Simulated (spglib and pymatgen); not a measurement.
# Nd3GaNiS7: one structure

This cell was written in a non-standard basis with a shifted origin.

```yaml
crystal:
  lattice:
    - [9.86940, 0.00000, 0.00000]
    - [4.93470, -8.54715, 6.20163]
    - [-9.86940, 0.00000, -6.20163]
  atoms:
    - { symbol: Ga, position: [0.51612, 0.75374, 0.89252] }
    - { symbol: Ga, position: [0.68279, 0.08708, 0.72586] }
    - { symbol: Nd, position: [0.12214, 0.64171, 0.20583] }
    - { symbol: Nd, position: [0.40084, 0.26776, 0.33188] }
    - { symbol: Nd, position: [0.99609, 0.79436, 0.85848] }
    - { symbol: Nd, position: [0.64874, 0.57306, 0.13718] }
    - { symbol: Nd, position: [0.92744, 0.19911, 0.26323] }
    - { symbol: Nd, position: [0.05349, 0.04646, 0.61058] }
    - { symbol: Ni, position: [0.46231, 0.42041, 0.17205] }
    - { symbol: Ni, position: [0.96231, 0.42041, 0.67205] }
    - { symbol: S, position: [0.58889, 0.94085, 0.72933] }
    - { symbol: S, position: [0.31820, 0.08708, 0.36127] }
    - { symbol: S, position: [0.92985, 0.33067, 0.11915] }
    - { symbol: S, position: [0.51959, 0.85111, 0.13959] }
    - { symbol: S, position: [0.56748, 0.19447, 0.18333] }
    - { symbol: S, position: [0.60564, 0.55246, 0.54132] }
    - { symbol: S, position: [0.15153, 0.75374, 0.52793] }
    - { symbol: S, position: [0.97871, 0.98971, 0.77819] }
    - { symbol: S, position: [0.90941, 0.89997, 0.18845] }
    - { symbol: S, position: [0.97359, 0.32652, 0.81538] }
    - { symbol: S, position: [0.29342, 0.28836, 0.77722] }
    - { symbol: S, position: [0.56845, 0.51015, 0.79863] }
    - { symbol: S, position: [0.92547, 0.51430, 0.50316] }
    - { symbol: S, position: [0.33158, 0.64635, 0.13521] }
```

Problem. Find the space group, the conventional cell and the occupied Wyckoff positions.

Solution. Hexagonal, point group 6, Pearson symbol hP24; the primitive cell holds 24 atoms. Sites, in one of the equivalent choices of origin:

Space group P6₃ (No. 173); a = b = 9.8694 Å, c = 6.2016 Å, α = β = 90.00°, γ = 120.00°

| atom | site | symmetry | x | y | z |
|---|---|---|---|---|---|
| Nd | 6c | 1 | 0.1526 | 0.3739 | 0.1802 |
| Ga | 2b | 3.. | 0.6667 | 0.3333 | 0.1055 |
| Ni | 2a | 3.. | 0.0000 | 0.0000 | 0.4927 |
| S | 6c | 1 | 0.0897 | 0.5693 | 0.4558 |
| S | 2b | 3.. | 0.6667 | 0.3333 | 0.4701 |
| S | 6c | 1 | 0.2259 | 0.1321 | 0.2554 |

Structure: Materials Project mp-1191831, relaxed with DFT. Worked out with spglib and pymatgen to 0.01 Å.
